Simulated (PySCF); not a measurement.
Gas-phase reaction: BCl3 + 3 H2BNH2 → B3N3Cl3H3 + BH + 4 H2

Method: PySCF energies plus ideal-gas RRHO corrections (1 bar). † marks an energy on the PBE0/def2-TZVP geometry and frequencies; other levels use their own. MP2 freezes the core. 6-31G* has spherical d functions here. All species are closed-shell singlets. H2BNH2: computed as isolated molecules; such fragments, hydroxides, amides, oligomers or adducts are transient or little studied in the gas. MP2 isn't extrapolated to the basis-set limit.

BLYP/def2-TZVP† gives ΔH°(298 K) = 151 kJ.

Question: What do PBE0/def2-TZVP, MP2/def2-SVP†, HF/6-31G* give?

Answer: PBE0/def2-TZVP: 156 kJ; MP2/def2-SVP†: 108 kJ; HF/6-31G*: 109 kJ. For scale, ΔH°(298 K) is 151 kJ at this level, 116 kJ at ωB97M-V/def2-TZVP†, and runs from 98 to 331 kJ over the 18 levels computed.
